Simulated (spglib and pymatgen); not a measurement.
```cif
data_Al4F24Pd4Rb4
_chemical_formula_sum 'Rb4 Al4 Pd4 F24'
_space_group_name_H-M_alt 'Pnma'
_space_group_IT_number 62
_space_group_name_Hall '-P 2ac 2n'
_cell_length_a 7.39311
_cell_length_b 7.23291
_cell_length_c 10.28941
_cell_angle_alpha 90.000
_cell_angle_beta 90.000
_cell_angle_gamma 90.000
loop_
_space_group_symop_operation_xyz
  'x, y, z'
  '-x, -y, -z'
  '-x+1/2, -y, z+1/2'
  'x+1/2, y, -z+1/2'
  'x+1/2, -y+1/2, -z+1/2'
  '-x+1/2, y+1/2, z+1/2'
  '-x, y+1/2, -z'
  'x, -y+1/2, z'
loop_
_atom_site_label
_atom_site_type_symbol
_atom_site_symmetry_multiplicity
_atom_site_Wyckoff_symbol
_atom_site_fract_x
_atom_site_fract_y
_atom_site_fract_z
_atom_site_occupancy
Rb1 Rb 4 c 0.48094 0.25000 0.13183 1
Al1 Al 4 a 0.00000 0.00000 0.00000 1
Pd1 Pd 4 c 0.21926 0.75000 0.26257 1
F1 F 8 d 0.20663 0.03113 0.90515 1
F2 F 8 d 0.13416 0.00082 0.14859 1
F3 F 4 c 0.04018 0.25000 0.64074 1
F4 F 4 c 0.46989 0.25000 0.48388 1
```

**Question.** Decompose the zone-centre vibrations into irreducible representations and say which are IR or Raman active.

**Answer.** Point group mmm, 36 atoms in the primitive cell, 108 modes. Γ = 14Ag + 10B1g + 14B2g + 10B3g + 13Au + 17B1u + 13B2u + 17B3u. Acoustic: B1u + B2u + B3u. IR active: 16B1u + 12B2u + 16B3u. Raman active: 14Ag + 10B1g + 14B2g + 10B3g. Silent: 13Au. (Labels as in phonopy's character tables, standard setting.)

Structure: Materials Project mp-18453, relaxed with DFT. (spglib and pymatgen; tolerance 0.01 Å.)
